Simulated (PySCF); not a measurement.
Computed shifts of a molecule CH₇FN₂Si₂, PySCF with B3LYP/pcSseg-1, GIAO, gas phase, atoms alike by connectivity averaged where their shifts nearly agree, in ppm (number of nuclei): ¹⁵N: 66.6 (1), 42.9 (1). ²⁹Si: 52.5 (1), -15.5 (1). ¹³C: 45.3 (1). ¹⁹F: -221.5 (1). ¹H: 6.11 (1), 5.33 (1), 3.30 (2), 1.68 (1), 1.48 (1), 1.26 (1). References: ¹⁵N against NH3 (σ = 265.5 ppm); ²⁹Si against TMS (σ = 338.7 ppm); ¹³C against TMS (σ = 181.3 ppm); ¹⁹F against CFCl3 (σ = 161.7 ppm); ¹H against TMS (σ = 31.68 ppm), references at their B3LYP-D3(BJ)/def2-TZVP geometries, non-relativistic. The structure is a stationary point at B3LYP-D3(BJ)/def2-SVP. The values are those of a single conformer.

Question: Which structure fits?
(A) N[Si@H]1NC[Si@H]1F
(B) F[Si@H]1NC[SiH2]N1
(C) N[Si@]1(F)NC[SiH2]1
(D) N[Si@H]1CN[Si@H]1F

Answer: A, N[Si@H]1NC[Si@H]1F
